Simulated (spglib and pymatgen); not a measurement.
Space group Pnma (No. 62); a = 7.342 Å, b = 5.546 Å, c = 9.627 Å, α = β = γ = 90.00°

| atom | site | symmetry | x | y | z |
|---|---|---|---|---|---|
| K | 4c | .m. | 0.1564 | 0.2500 | 0.5844 |
| Sr | 4c | .m. | 0.4965 | 0.2500 | 0.3037 |
| P | 4c | .m. | 0.2280 | 0.2500 | 0.9168 |
| O | 4c | .m. | 0.0188 | 0.2500 | 0.9231 |
| O | 8d | 1 | 0.2071 | 0.5219 | 0.3397 |
| O | 4c | .m. | 0.3063 | 0.2500 | 0.0662 |

Task: How many optical modes are there at Γ, of which symmetry, and which show in IR and Raman spectra?

Result: Point group mmm, 28 atoms in the primitive cell, 84 modes. Γ = 13Ag + 8B1g + 13B2g + 8B3g + 8Au + 13B1u + 8B2u + 13B3u. Acoustic: B1u + B2u + B3u. IR active: 12B1u + 7B2u + 12B3u. Raman active: 13Ag + 8B1g + 13B2g + 8B3g. Silent: 8Au. (Labels as in phonopy's character tables, standard setting.)

The structure is the DFT-relaxed one (GGA, GGA+U or r2SCAN) of Materials Project entry mp-17975. Analysis: spglib and pymatgen, 0.01 Å.
